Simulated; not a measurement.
## S on Rh(111): change of the work function

How does S on the fcc site change the work function of Rh(111) as the layer fills?

Calculated with an electronic-structure code; plane-wave DFT, PBE, built-in PAW.

## (1) The structure

The cell holds 4 atoms: 4 Rh. Cell: a = 2.687 Å, b = 2.687 Å, c = 24.582 Å, α = 90.0°, β = 90.0°, γ = 60.0°. Vacuum lies along c.

## (2) The clean slab

The bare slab comes first, as the zero from which every change is counted. The two lowest layers are held at bulk places and the upper ones relax. The dipole correction removes the false field that a one-sided slab makes across the periodic vacuum, so each face gets a flat vacuum level of its own.

The input, input.yaml:

```yaml
crystal:
  lattice:
    - [2.6870057685, 0.0, 0.0]
    - [1.3435028843, 2.3270152556, 0.0]
    - [0.0, 0.0, 24.5817930688]
  atoms:
    - { symbol: Rh, position: [0.0, 0.0, 0.3661246344] }
    - { symbol: Rh, position: [0.3333333333, 0.3333333333, 0.4553748781] }
    - { symbol: Rh, position: [0.6666666667, 0.6666666667, 0.5446251219] }
    - { symbol: Rh, position: [0.0, 0.0, 0.6338753656] }
kpoints:
  mp_grid: { grid: [12, 12, 1] }
hamiltonian:
  xc: pbe
scf:
  occupations: { method: fermi_dirac, width: 0.1 }
  convergence: { dr2_threshold: 1.0e-08 }
efield:
  axis: 3
  dipole_correction: true
  ramp_position: 0.97
  ramp_width: 0.06
relax:
  f_tol: 0.02
  max_steps: 60
  constraints: [{ sites: [0, 1] }]
output:
  write_potential: true
  write_density: true
  volumetric_format: npy
```

On the command line:

```sh
dft run input.yaml --threads 4 --pin off --max-ram 16384MiB --backend cpu --events-out ev --progress --plain --runs-dir out
```

Numbers of over 12 decimals in the logs are rounded to 6 here.

The log of the run:

```text
Engine: dft, aarch64-unknown-linux-gnu
Pseudopotentials: kind: paw
Pseudopotential: Rh, paw, valence charge 17, recommended cutoff 420 eV (normal), Rh.paw
Functional definition: PBE
  parameter kappa = 0.804
  parameter beta = 0.066725
  exchange = pbe_x(kappa = kappa, mu = beta*pi^2/3)
  correlation = pbe_c(beta = beta)
Crystal: 4 atoms, lattice volume = 153.703 Å³
Basis set: ecut = 420 eV, 3065 PW (Γ), exchange–correlation on 36×36×360 points (8 copies of the dense FFT grid, shifted against one another)
Bands: 41, of which v1, the nominal top of the filled ones, is band 34 counted from 1 (33 counted from 0)
Symmetry: 6 space group operations
k-points: 19 of 144 (time reversal used)
Non-local potential: Rh, projectors of the file, l = 0: 3, l = 1: 2, l = 2: 2, l = 3: 1
PAW form: soft (Blöchl's): semilocal exchange-correlation on the pseudo side does not see the compensation charge
PAW one-centre angular grid: Rh, 590 points (default); XC on 64 Gauss nodes
Initial density: superposition of atomic densities (neutral atoms: chi_scale 0, normalization atom), corrected by the library's trained network
Initial wavefunctions: pseudopotential atomic-orbital guess
Functional: x = pbe(κ = 0.804, μ = 0.219515), c = pbe(β = 0.066725)
SCF iter   1: F=—  HF=-25610.048058 eV  |F-HF|=—  |Δ(HF+E_count)|=         —  Δρ=3.00e-3  dr2=7.23e-3  ethr=1.77e-3  p=-0.000 e·Å  D=-1.92e-14 V/Å  ΔV_dip=0.00 eV  dr2_dipole=1.99e-7  V_vac-E_F(+/−)=4.98/4.98 eV  ⟨swp⟩=8.3  Hψ=3723  notcnv=0  defer=3
efield: sawtooth ramp at fractional position 0.9700 (set: `efield.ramp_position`, or a place that a band, a saddle search or an elastic batch's reference lends), width 0.0600; the density the first Hamiltonian is built on has a dipole p = -0.000 e·Å; the dipole correction subtracts the counter field D = -1.92e-14 V/Å, which shifts the + side's vacuum level by +0.00 eV against the − side's; the planar-averaged density in the ramp window peaks in size at 3.7e-6 e/Å³
preconditioner: auto → LDOS  [metal: Δε(μ)=0.005 eV  Ē_g=5.586 eV  σ=0.100 eV  W_gap=0.01  n_scr=18 (ndim 8)  ℏωp=18.0 eV  f_vac=0.588  D(μ)=6.30/eV (n_scr^D=38)  β→1.0]
SCF iter   2: F=—  HF=-25610.050255 eV  |F-HF|=—  |Δ(HF+E_count)|=   2.20e-3  Δρ=1.42e-3  dr2=2.83e-3  ethr=1.06e-5  p=0.000 e·Å  D=2.16e-5 V/Å  ΔV_dip=-0.00 eV  dr2_dipole=2.84e-7  V_vac-E_F(+/−)=5.18/5.18 eV  ⟨swp⟩=3.2  Hψ=1977  notcnv=0  defer=5
SCF iter   3: F=—  HF=-25610.049790 eV  |F-HF|=—  |Δ(HF+E_count)|=   4.66e-4  Δρ=6.39e-4  dr2=1.01e-3  ethr=4.16e-6  p=0.000 e·Å  D=7.89e-6 V/Å  ΔV_dip=-0.00 eV  dr2_dipole=2.56e-8  V_vac-E_F(+/−)=5.16/5.16 eV  ⟨swp⟩=3.1  Hψ=1662  notcnv=0  defer=5
SCF iter   4: F=—  HF=-25610.049607 eV  |F-HF|=—  |Δ(HF+E_count)|=   1.82e-4  Δρ=2.42e-4  dr2=8.22e-5  ethr=1.49e-6  p=0.000 e·Å  D=4.71e-6 V/Å  ΔV_dip=-0.00 eV  dr2_dipole=6.13e-10  V_vac-E_F(+/−)=5.17/5.17 eV  ⟨swp⟩=2.0  Hψ=1119  notcnv=0  defer=5
SCF iter   5: F=—  HF=-25610.049591 eV  |F-HF|=—  |Δ(HF+E_count)|=   1.68e-5  Δρ=6.97e-5  dr2=8.06e-6  ethr=1.21e-7  p=0.000 e·Å  D=3.22e-6 V/Å  ΔV_dip=-0.00 eV  dr2_dipole=2.45e-10  V_vac-E_F(+/−)=5.17/5.17 eV  ⟨swp⟩=2.5  Hψ=1423  notcnv=0  defer=5
SCF iter   6: F=—  HF=-25610.049590 eV  |F-HF|=—  |Δ(HF+E_count)|=   6.64e-7  Δρ=1.34e-5  dr2=5.18e-7  ethr=1.18e-8  p=0.000 e·Å  D=1.21e-6 V/Å  ΔV_dip=-0.00 eV  dr2_dipole=9.29e-12  V_vac-E_F(+/−)=5.17/5.17 eV  ⟨swp⟩=2.1  Hψ=1270  notcnv=0  defer=5
SCF iter   7: F=—  HF=-25610.049590 eV  |F-HF|=—  |Δ(HF+E_count)|=   2.79e-7  Δρ=5.14e-6  dr2=1.23e-7  ethr=7.62e-10  p=0.000 e·Å  D=5.79e-7 V/Å  ΔV_dip=-0.00 eV  dr2_dipole=1.73e-12  V_vac-E_F(+/−)=5.17/5.17 eV  ⟨swp⟩=3.3  Hψ=1732  notcnv=0  defer=5
SCF iter   8: F=—  HF=-25610.049590 eV  |F-HF|=—  |Δ(HF+E_count)|=   5.12e-8  Δρ=1.84e-6  dr2=1.43e-8  ethr=1.82e-10  p=0.000 e·Å  D=2.16e-7 V/Å  ΔV_dip=-0.00 eV  dr2_dipole=2.19e-13  V_vac-E_F(+/−)=5.17/5.17 eV  ⟨swp⟩=2.2  Hψ=975  notcnv=0  defer=5
SCF iter   9: F=-25610.049590 eV  HF=-25610.049590 eV  |F-HF|=2.91e-9  |Δ(HF+E_count)|=   5.47e-9  Δρ=5.56e-7  dr2=7.73e-10  ethr=1.47e-11  p=0.000 e·Å  D=8.59e-8 V/Å  ΔV_dip=-0.00 eV  dr2_dipole=7.15e-13  V_vac-E_F(+/−)=5.17/5.17 eV  ⟨swp⟩=9.8  Hψ=5462  notcnv=0
SCF 1 converged in 9 iterations: F = -25610.049590 eV  dr2 = 7.73e-10
  greatest PAW one-centre occupation: 1.000 electrons in one spin orbital (limit 2), on the Rh atom at site 2 (counted from 0), in its partial waves of l = 0
relax step   1: F+E_penalty+E_count = -25610.04959025 eV  Δ(F+E_penalty+E_count) = +0.000e0 eV  max|allowed force component| = 3.499e-2 eV/Å  Δτ_max = 0.0000 Å  (9 SCF iters, accepted)
Initial density: handed on by an earlier stage of this run
Initial wavefunctions: those handed on with the density
iter 1 solved again at ethr=2.02e-5 eV; its pass at ethr=3.10e-3 eV (dr2=1.37e-2 eV) is discarded
SCF iter   1: F=—  HF=-25610.049956 eV  |F-HF|=—  |Δ(HF+E_count)|=         —  Δρ=1.41e-3  dr2=1.32e-2  ethr=2.02e-5  p=-0.000 e·Å  D=-1.72e-8 V/Å  ΔV_dip=0.00 eV  dr2_dipole=4.55e-3  V_vac-E_F(+/−)=5.17/5.17 eV  ⟨swp⟩=1.3  Hψ=2099  notcnv=0  defer=5
efield: sawtooth ramp at fractional position 0.9700 (set: `efield.ramp_position`, or a place that a band, a saddle search or an elastic batch's reference lends), width 0.0600; the density the first Hamiltonian is built on has a dipole p = -0.000 e·Å; the dipole correction subtracts the counter field D = -1.72e-8 V/Å, which shifts the + side's vacuum level by +0.00 eV against the − side's; the planar-averaged density in the ramp window peaks in size at 1.1e-6 e/Å³
preconditioner: auto → LDOS  [metal: Δε(μ)=0.011 eV  Ē_g=5.583 eV  σ=0.100 eV  W_gap=0.03  n_scr=18 (ndim 8)  ℏωp=18.0 eV  f_vac=0.589  D(μ)=6.28/eV (n_scr^D=38)  β→1.0]
SCF iter   2: F=—  HF=-25610.049812 eV  |F-HF|=—  |Δ(HF+E_count)|=   1.45e-4  Δρ=5.73e-4  dr2=4.48e-4  ethr=1.95e-5  p=-0.000 e·Å  D=-7.30e-5 V/Å  ΔV_dip=0.00 eV  dr2_dipole=6.02e-5  V_vac-E_F(+/−)=5.17/5.17 eV  ⟨swp⟩=1.3  Hψ=785  notcnv=0  defer=5
SCF iter   3: F=—  HF=-25610.049720 eV  |F-HF|=—  |Δ(HF+E_count)|=   9.20e-5  Δρ=3.44e-4  dr2=2.78e-4  ethr=6.58e-7  p=0.000 e·Å  D=3.36e-4 V/Å  ΔV_dip=-0.01 eV  dr2_dipole=5.68e-5  V_vac-E_F(+/−)=5.16/5.17 eV  ⟨swp⟩=3.8  Hψ=1937  notcnv=0  defer=5
SCF iter   4: F=—  HF=-25610.049680 eV  |F-HF|=—  |Δ(HF+E_count)|=   4.00e-5  Δρ=4.06e-5  dr2=4.97e-6  ethr=4.09e-7  p=0.000 e·Å  D=1.14e-4 V/Å  ΔV_dip=-0.00 eV  dr2_dipole=1.06e-8  V_vac-E_F(+/−)=5.17/5.17 eV  ⟨swp⟩=2.0  Hψ=1120  notcnv=0  defer=5
SCF iter   5: F=—  HF=-25610.049673 eV  |F-HF|=—  |Δ(HF+E_count)|=   6.23e-6  Δρ=1.60e-5  dr2=7.23e-7  ethr=7.30e-9  p=0.000 e·Å  D=1.16e-4 V/Å  ΔV_dip=-0.00 eV  dr2_dipole=1.40e-8  V_vac-E_F(+/−)=5.17/5.17 eV  ⟨swp⟩=3.6  Hψ=1778  notcnv=0  defer=5
SCF iter   6: F=—  HF=-25610.049674 eV  |F-HF|=—  |Δ(HF+E_count)|=   4.90e-7  Δρ=5.88e-6  dr2=1.11e-7  ethr=1.06e-9  p=0.000 e·Å  D=1.19e-4 V/Å  ΔV_dip=-0.00 eV  dr2_dipole=8.70e-9  V_vac-E_F(+/−)=5.17/5.17 eV  ⟨swp⟩=2.1  Hψ=1053  notcnv=0  defer=5
SCF iter   7: F=-25610.049674 eV  HF=-25610.049674 eV  |F-HF|=3.74e-8  |Δ(HF+E_count)|=   1.26e-7  Δρ=1.67e-6  dr2=5.94e-9  ethr=1.47e-11  p=0.000 e·Å  D=1.18e-4 V/Å  ΔV_dip=-0.00 eV  dr2_dipole=2.05e-11  V_vac-E_F(+/−)=5.17/5.17 eV  ⟨swp⟩=8.8  Hψ=6148  notcnv=0
SCF 2 converged in 7 iterations: F = -25610.049674 eV  dr2 = 5.94e-9
relax step   2: F+E_penalty+E_count = -25610.04967410 eV  Δ(F+E_penalty+E_count) = -8.384e-5 eV  max|allowed force component| = 2.244e-2 eV/Å  Δτ_max = 0.0127 Å  (7 SCF iters, accepted)
SCF iter   1: F=—  HF=-25610.049763 eV  |F-HF|=—  |Δ(HF+E_count)|=         —  Δρ=5.17e-4  dr2=1.81e-3  ethr=2.64e-5  p=0.000 e·Å  D=1.18e-4 V/Å  ΔV_dip=-0.00 eV  dr2_dipole=6.21e-4  V_vac-E_F(+/−)=5.17/5.17 eV  ⟨swp⟩=2.1  Hψ=1238  notcnv=0  defer=5
efield: sawtooth ramp at fractional position 0.9700 (set: `efield.ramp_position`, or a place that a band, a saddle search or an elastic batch's reference lends), width 0.0600; the density the first Hamiltonian is built on has a dipole p = 0.000 e·Å; the dipole correction subtracts the counter field D = 1.18e-4 V/Å, which shifts the + side's vacuum level by -0.00 eV against the − side's; the planar-averaged density in the ramp window peaks in size at 9.0e-7 e/Å³
preconditioner: auto → LDOS  [metal: Δε(μ)=0.011 eV  Ē_g=5.578 eV  σ=0.100 eV  W_gap=0.03  n_scr=18 (ndim 8)  ℏωp=18.0 eV  f_vac=0.589  D(μ)=6.28/eV (n_scr^D=38)  β→1.0]
SCF iter   2: F=—  HF=-25610.049743 eV  |F-HF|=—  |Δ(HF+E_count)|=   2.08e-5  Δρ=1.96e-4  dr2=5.12e-5  ethr=2.66e-6  p=0.000 e·Å  D=1.57e-4 V/Å  ΔV_dip=-0.00 eV  dr2_dipole=7.88e-6  V_vac-E_F(+/−)=5.17/5.17 eV  ⟨swp⟩=1.2  Hψ=936  notcnv=0  defer=5
SCF iter   3: F=—  HF=-25610.049729 eV  |F-HF|=—  |Δ(HF+E_count)|=   1.37e-5  Δρ=1.13e-4  dr2=3.33e-5  ethr=7.53e-8  p=0.000 e·Å  D=2.72e-6 V/Å  ΔV_dip=-0.00 eV  dr2_dipole=7.51e-6  V_vac-E_F(+/−)=5.17/5.17 eV  ⟨swp⟩=3.4  Hψ=1737  notcnv=0  defer=5
SCF iter   4: F=—  HF=-25610.049724 eV  |F-HF|=—  |Δ(HF+E_count)|=   4.52e-6  Δρ=1.39e-5  dr2=6.45e-7  ethr=4.89e-8  p=0.000 e·Å  D=7.60e-5 V/Å  ΔV_dip=-0.00 eV  dr2_dipole=1.24e-8  V_vac-E_F(+/−)=5.17/5.17 eV  ⟨swp⟩=2.0  Hψ=1111  notcnv=0  defer=5
SCF iter   5: F=—  HF=-25610.049722 eV  |F-HF|=—  |Δ(HF+E_count)|=   2.95e-6  Δρ=5.64e-6  dr2=9.33e-8  ethr=9.48e-10  p=0.000 e·Å  D=7.48e-5 V/Å  ΔV_dip=-0.00 eV  dr2_dipole=3.73e-9  V_vac-E_F(+/−)=5.17/5.17 eV  ⟨swp⟩=3.6  Hψ=1645  notcnv=0  defer=5
SCF iter   6: F=—  HF=-25610.049722 eV  |F-HF|=—  |Δ(HF+E_count)|=   1.30e-7  Δρ=1.95e-6  dr2=1.17e-8  ethr=1.37e-10  p=0.000 e·Å  D=7.30e-5 V/Å  ΔV_dip=-0.00 eV  dr2_dipole=7.61e-10  V_vac-E_F(+/−)=5.17/5.17 eV  ⟨swp⟩=2.2  Hψ=1093  notcnv=0  defer=5
SCF iter   7: F=-25610.049722 eV  HF=-25610.049722 eV  |F-HF|=9.63e-9  |Δ(HF+E_count)|=   1.96e-8  Δρ=6.17e-7  dr2=1.05e-9  ethr=1.47e-11  p=0.000 e·Å  D=7.30e-5 V/Å  ΔV_dip=-0.00 eV  dr2_dipole=6.42e-13  V_vac-E_F(+/−)=5.17/5.17 eV  ⟨swp⟩=9.8  Hψ=5444  notcnv=0
SCF 3 converged in 7 iterations: F = -25610.049722 eV  dr2 = 1.05e-9
relax step   3: F+E_penalty+E_count = -25610.04972167 eV  Δ(F+E_penalty+E_count) = -4.757e-5 eV  max|allowed force component| = 3.975e-4 eV/Å  Δτ_max = 0.0047 Å  (7 SCF iters, accepted)
NSCF: frozen V_eff on 19 k-points
the band table was solved once a step of the walk had ended and its energy, with any forces and stress, was formed, with the checks that follow a solve (3909 applications of the Hamiltonian). They found nothing against the state; the energy, forces and stress were not computed again (output.eigenvalues in the input reference)
WARN: The output density's exchange-correlation potential varies sharply where the density is thin. Do not read a vacuum level from v_tot or v_xc, or from such a field of the output density. On a cell that repeats whose density bears no net charge and no dipole along the vacuum's axis use v_es (v_loc + v_h of the components); under efield.dipole_correction with no amplitude use v_es + v_field, which holds any externa [...]
SCF converged after 7 iterations
Free energy (F): -25610.049722 eV
Harris-Foulkes:  -25610.049722 eV  (|F-HF|=9.63e-9)
Internal energy: -25609.837670 eV  (E = F + TS)
E sigma→0 (E₀):  -25609.943696 eV
Entropy (-TS):   -0.212052 eV (-53.013 meV/atom)
Fermi energy:    4.706112 eV
Dipole field:    D = 0.000072 V/Å  (p = 0.000061 e·Å, saw-weighted, corrected)
Work function:   Φ+ = 5.1674 eV   Φ− = 5.1692 eV
Levels:          The Fermi level and band energies are counted from a zero that moves with the ramp; work functions are not
--- Per-component energies (eV) ---
  E_band       = -1526.571688
  E_kinetic    = 2290.090185
  E_local      = -122491.003598  (includes V_loc(G=0)·N_el)
  E_nonlocal   = 1421.302643
  E_hartree    = 59724.727791
  E_xc         = -884.908045
  E_vxc        = -1110.509521  (∫ρ·V_xc dr)
  E_paw        = -14348.611587  (= ΣΔE_a)
  E_vpaw       = -1085.912723  (= ΣTr[D̂ρ^β])
  E_aug_tail   = 0.003404  (compensation charges beyond the density's cutoff)
  E_efield     = 0.000000  (sawtooth field / dipole correction)
  E_vefield    = 0.000014  (∫n·V_field dr)
  E_ewald      = 48678.561538
  E_smearing   = -0.212052  (= −TS)
  E_closure    = -0.000000  (closes the sum)
  Σ components = -25610.049722   (vs F -25610.049722, Δ=0.00e0)
--- Forces (eV/Å), atoms counted from 1 ---
  atom   1  Rh    -0.00000000     0.00000000     0.03097946
  atom   2  Rh    -0.00000000    -0.00000000    -0.03084720
  atom   3  Rh    -0.00000000     0.00000000    -0.00039750
  atom   4  Rh     0.00000000    -0.00000000     0.00027289
  max |Σ_I F_I| component: 7.64e-6 eV/Å
--- Band table (eV; the first three rows and the last of 19) ---
  k-point 0: bands = [... 30 lower, 2.7526, 3.6994, 3.6994, 3.9980, 3.9980, 4.7099, 4.7099, 4.8205, ... 3 higher]
  k-point 1: bands = [... 30 lower, 2.5536, 3.5756, 3.5774, 3.8488, 4.0260, 4.1381, 4.5315, 4.7073, ... 3 higher]
  k-point 2: bands = [... 30 lower, 2.9651, 3.0842, 3.3252, 3.5013, 3.8110, 4.0323, 4.6964, 5.0882, ... 3 higher]
  k-point 18: bands = [... 30 lower, 3.6443, 3.6486, 4.5244, 4.8653, 4.9521, 4.9529, 11.6585, 11.8523, ... 3 higher]
--- Relaxed structure (3 steps of the walk, 3 accepted, 0 SCFs on fresh bases) ---
  F+E_penalty+E_count = -25610.04972167 eV   max|allowed force component| = 3.975e-4 eV/Å
  atoms:
    - { symbol: Rh, position: [0.0, 0.0, 0.3661246344] }
    - { symbol: Rh, position: [0.333333, 0.333333, 0.455375] }
    - { symbol: Rh, position: [0.666667, 0.666667, 0.544472] }
    - { symbol: Rh, position: [0, 0, 0.633551] }
```

The job ended after 9.2 s (4 threads of Arm Neoverse V1, shared host; peak memory 0.45 GiB; 35 s of CPU time).

Step by step:

```tsv
step	energy less that of the first step (eV)	largest force component (eV/Å)
1	0.0000	0.0350
2	-0.0001	0.0224
3	-0.0001	0.0004
```

Forces are held to the 6 operations that the run works with; a distortion that breaks them can't arise in this run.

The relaxed structure:

```xyz
4
Lattice="2.6870 0.0000 0.0000 1.3435 2.3270 0.0000 0.0000 0.0000 24.5818" Properties=species:S:1:pos:R:3
Rh    0.0000    0.0000    9.0000
Rh    1.3435    0.7757   11.1939
Rh    2.6870    1.5513   13.3841
Rh    0.0000    0.0000   15.5738
```

This step gave:

| Property | Result |
| --- | --- |
| energy at zero smearing | -25609.9437 eV |
| work function, upper face | 5.167 eV |
| dipole along the normal | 6.10e-5 e·Å |

Running mean over 2.194 Å of the planar mean; the ramp of the sawtooth is left out. Electron's electrostatic potential energy less the Fermi level against z:

z (Å), electron's electrostatic potential energy less the Fermi level (eV) and a bar from the least value:
```
      3.5        5.2 ##############################
      4.0        5.2 ##############################
      4.5        5.2 ##############################
      5.0        5.2 ##############################
      5.5        5.2 ##############################
      6.0        5.1 ##############################
      6.5        4.9 ##############################
      7.0        4.2 ############################
      7.5        1.0 #######################
      8.0       -5.6 #############
      8.5      -11.0 ####
      9.0      -12.7 #
      9.5      -13.0 #
     10.0      -13.1 
     10.5      -13.1 
     11.0      -13.2 
     11.5      -13.3 
     12.0      -13.3 
     12.5      -13.3 
     13.0      -13.3 
     13.5      -13.2 
     14.0      -13.2 
     14.5      -13.1 
     15.0      -13.0 
     15.5      -12.8 #
     16.0      -11.5 ###
     16.5       -6.6 ###########
     17.0        0.1 ######################
     17.5        3.9 ############################
     18.0        4.8 #############################
     18.5        5.1 ##############################
     19.0        5.1 ##############################
     19.5        5.2 ##############################
     20.0        5.2 ##############################
     20.5        5.2 ##############################
     21.0        5.2 ##############################
     21.5        5.2 ##############################
```

The relaxation took 3 steps and lowered the energy by 1.3e-4 eV; the largest force on the free atoms ends at 4.0e-4 eV/Å.

The work function of the upper face is 5.17 eV.

(Continued in part 2 of 4.)

[Logs are printed without paths, hosts, clocks, repeated set-up lines and the standing remarks that a program may print on its own settings, such as how far it seeks lower states.]

[Hosts, paths, dates, database ids (printed as entryN), source tags and the programs' standing remarks are cut or masked in the printed files.]

[Maps of the electrostatic potential energy from the program leave out the sawtooth potential of an applied field or a dipole correction, so their vacuum need not be flat; planar profiles and work functions include it.]
